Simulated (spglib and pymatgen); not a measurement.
Data:

```xyz
8
Lattice="2.0840 -8.3040 0.0000 2.0840 8.3040 0.0000 0.0000 0.0000 4.1564" Properties=species:S:1:pos:R:3 pbc="T T T"
Ce     2.0840    -6.4524     1.0391
Ce     2.0840     6.4524     3.1173
Co     2.0840    -2.9984     1.0391
Co     2.0840     2.9984     3.1173
Ge     2.0840    -0.7236     1.0391
Ge     2.0840     0.7236     3.1173
Ge     2.0840     4.1553     1.0391
Ge     2.0840    -4.1553     3.1173
```

Problem. Reduce this cell to its standard setting and name the space group.

Solution. Orthorhombic, point group mmm, Pearson symbol oS16; the primitive cell holds 8 atoms. Sites, in one of the equivalent choices of origin:

Space group Cmcm (No. 63); a = 4.168 Å, b = 16.608 Å, c = 4.156 Å, α = β = γ = 90.00°

| atom | site | symmetry | x | y | z |
|---|---|---|---|---|---|
| Ce | 4c | m2m | 0.0000 | 0.1115 | 0.7500 |
| Co | 4c | m2m | 0.0000 | 0.6805 | 0.2500 |
| Ge | 4c | m2m | 0.0000 | 0.5436 | 0.2500 |
| Ge | 4c | m2m | 0.0000 | 0.2498 | 0.2500 |

Coordinates from mp-1079178 of the Materials Project (computed, not measured). Analysis: spglib and pymatgen, 0.01 Å.
